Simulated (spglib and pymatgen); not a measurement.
ZrNbCo4 in F-43m

```cif
data_Co16Nb4Zr4
_chemical_formula_sum 'Zr4 Nb4 Co16'
_space_group_name_H-M_alt 'F-43m'
_space_group_IT_number 216
_space_group_name_Hall 'F -4 2 3'
_cell_length_a 6.81879
_cell_length_b 6.81879
_cell_length_c 6.81879
_cell_angle_alpha 90.000
_cell_angle_beta 90.000
_cell_angle_gamma 90.000
loop_
_atom_site_label
_atom_site_type_symbol
_atom_site_symmetry_multiplicity
_atom_site_Wyckoff_symbol
_atom_site_fract_x
_atom_site_fract_y
_atom_site_fract_z
_atom_site_occupancy
Zr1 Zr 4 a 0.00000 0.00000 0.00000 1
Nb1 Nb 4 d 0.75000 0.75000 0.75000 1
Co1 Co 16 e 0.37469 0.37469 0.37469 1
```

What layers does a cut along (001) meet, and what is the surface unit cell?

Surface mesh 4.822 Å × 4.822 Å, angle 90.0°, area 23.25 Å². The stacking repeats (up to a lateral shift) every 3.409 Å. Layers (atoms within 0.1 Å grouped), per mesh:

| layer | height (Å) | atoms | gap to next (Å) |
|---|---|---|---|
| 1 | 0.00 | Co2 | 0.85 |
| 2 | 0.85 | Nb | 0.85 |
| 3 | 1.70 | Co2 | 0.85 |
| 4 | 2.55 | Zr | 0.85 |

Structure: Materials Project mp-1215214, relaxed with DFT. Analysis: spglib and pymatgen, 0.01 Å.
